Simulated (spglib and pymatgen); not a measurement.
A powder of Ti2Zn is tetragonal.

Simulated powder pattern, Cu Kα, λ = 1.54184 Å (kinematic, ideal powder, no thermal factors, no anomalous dispersion; the 18 strongest lines at most, above 1 %, up to 2θ = 90°):

| 2θ (°) | I/Imax (%) |
|---|---|
| 16.75 | 4.9 |
| 30.78 | 3.5 |
| 39.26 | 100 |
| 42.31 | 40 |
| 45.81 | 1.9 |
| 51.83 | 11 |
| 52.81 | 1.7 |
| 61.38 | 12 |
| 69.05 | 16 |
| 75.33 | 25 |
| 84.43 | 9.0 |
| 89.41 | 7.8 |

### Question
Assign Miller indices and find the cell.

### Answer
Centring I, a = 3.0210 Å, b = 3.0210 Å, c = 10.5843 Å, α = 90.00°, β = 90.00°, γ = 90.00°. Lines: 16.75° (002), 30.78° (101), 39.26° (103), 42.31° (110), 45.81° (112), 51.83° (006), 52.81° (105), 61.38° (200), 69.05° (116), 75.33° (213), 84.43° (206), 89.41° (109). The structure behind the pattern has space group I4/mmm (No. 139); the lines alone need not fix it.

Coordinates from mp-1014229 of the Materials Project (computed, not measured). (spglib and pymatgen; tolerance 0.01 Å.)
